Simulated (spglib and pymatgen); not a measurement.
## PmH: one structure

An unreduced description of a crystal follows.

```
CELL_PARAMETERS angstrom
      5.51884    -1.35970    -4.34298
      6.82488     1.16725    -1.79623
     -2.32915    -5.56065     3.84996
ATOMIC_POSITIONS crystal
  H  0.67840 0.38432 0.56664
  H  0.17840 0.38432 0.06664
  H  0.42840 0.05098 0.48331
  H  0.92840 0.05098 0.98331
  Pm 0.62421 0.05098 0.28750
  Pm 0.12421 0.05098 0.78750
  Pm 0.37421 0.38432 0.87083
  Pm 0.87421 0.38432 0.37083
```

Question: Find the space group, the conventional cell and the occupied Wyckoff positions.

Answer: Hexagonal, point group 6mm, Pearson symbol hP4, wurtzite structure; the primitive cell holds 4 atoms. Sites, in one of the equivalent choices of origin:

Space group P6₃mc (No. 186); a = 3.818 Å, b = 3.818 Å, c = 6.049 Å, α = 90.00°, β = 90.00°, γ = 120.00°

```csv
atom,site,symmetry,x,y,z
Pm,2b,3m.,0.3333,0.6667,0.3833
H,2b,3m.,0.6667,0.3333,0.4917
```

Structure: Materials Project mp-863656, relaxed with DFT. Analysis: spglib and pymatgen, 0.01 Å.
